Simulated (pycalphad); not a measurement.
## Effect of Mg content in Cu-Mg

All values are pycalphad results on the COST 507 light-alloy database (1999) (1 atm), not direct measurements. The database dates from 1999; later assessments differ in places, in temperatures and in the compounds included. Phase fractions are per mole of atoms. Diffusion is slow at the low end, where real alloys seldom reach equilibrium.

**Question.** One of these alloys has its liquidus at 1032 °C, its solidus at 811 °C, and holds fcc 0.92, LAVES_C15 0.08 at 252 °C. Which?
A) Cu-2.78Mg (at.%)
B) Cu-0.35Mg (at.%)
C) Cu-4.17Mg (at.%)
D) Cu-1.39Mg (at.%)

**Answer.** C, Cu-4.17Mg (at.%). The others: Cu-0.35Mg (at.%), liquidus 1081, solidus 1040; Cu-1.39Mg (at.%), liquidus 1069, solidus 950; Cu-2.78Mg (at.%), liquidus 1051, solidus 870

Database names, with the compositions (at.%) that they take in these runs: LAVES_C15: Cu 67 Mg 32.
